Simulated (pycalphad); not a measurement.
CALPHAD calculation (pycalphad, COST 507 light-alloy database (1999)), 1 atm. The data set is of 1999 and partly superseded. Amounts are mole fractions of atoms.

Give the equilibrium state of Ta-3.337Al (wt.%) at 1850 K.

SIGMA, fraction 0.583, with 5.3 Al wt.%; bcc, fraction 0.417, with 1.1 Al wt.%.

Give the equilibrium state of Ta-3.337Al (wt.%) at 2300 K.


```
T = 2300.00 K, P = 101325 Pa, N = 1 mol of atoms
G = -174747 J/mol, H = 54149 J/mol, S = 99.52 J/(mol K)  (SER reference)
chemical potentials (J/mol): Ta -169881, Al -195763
phase             fraction      x(Ta)      x(Al)
BCC_A2              0.6868     0.8862     0.1138
LIQUID              0.3132     0.6493     0.3507
```

Database names, with the compositions (at.%) that they take in these runs: SIGMA: Ta 72 Al 27. BCC_A2 is bcc.
